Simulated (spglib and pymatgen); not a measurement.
This cell was written in a non-standard basis with a shifted origin.

```cif
data_Ce6Pt8
_chemical_formula_sum 'Ce6 Pt8'
_space_group_name_H-M_alt 'P 1'
_space_group_IT_number 1
_cell_length_a 8.78305
_cell_length_b 5.75342
_cell_length_c 8.13069
_cell_angle_alpha 76.357
_cell_angle_beta 57.308
_cell_angle_gamma 64.106
loop_
_space_group_symop_operation_xyz
  'x, y, z'
loop_
_atom_site_label
_atom_site_type_symbol
_atom_site_fract_x
_atom_site_fract_y
_atom_site_fract_z
_atom_site_occupancy
Ce1 Ce 0.21165 0.04017 0.51606 1
Ce2 Ce 0.58456 0.29215 0.01429 1
Ce3 Ce 0.08852 0.72423 0.26408 1
Ce4 Ce 0.46143 0.97621 0.76231 1
Ce5 Ce 0.95967 0.60111 0.89117 1
Ce6 Ce 0.71341 0.41528 0.38721 1
Pt1 Pt 0.83654 0.50819 0.63919 1
Pt2 Pt 0.50453 0.78565 0.13655 1
Pt3 Pt 0.00189 0.06539 0.97120 1
Pt4 Pt 0.16855 0.23074 0.14183 1
Pt5 Pt 0.33390 0.45363 0.47384 1
Pt6 Pt 0.67119 0.95099 0.30717 1
Pt7 Pt 0.83654 0.00819 0.63919 1
Pt8 Pt 0.33918 0.56275 0.80453 1
```

Find the space group, the conventional cell and the occupied Wyckoff positions.

Trigonal, point group -3, Pearson symbol hR14; the primitive cell holds 14 atoms. Sites, in one of the equivalent choices of origin:

Space group R-3, hexagonal axes (No. 148); a = b = 13.6854 Å, c = 5.7534 Å, α = β = 90.00°, γ = 120.00°

```tsv
atom	site	symmetry	x	y	z
Ce	18f	1	0.0430	0.2090	0.2410
Pt	3a	-3.	0.0000	0.0000	0.0000
Pt	3b	-3.	0.0000	0.0000	0.5000
Pt	18f	1	0.3902	0.1124	0.0552
```

Coordinates from mp-1104294 of the Materials Project (computed, not measured). Worked out with spglib and pymatgen to 0.01 Å.
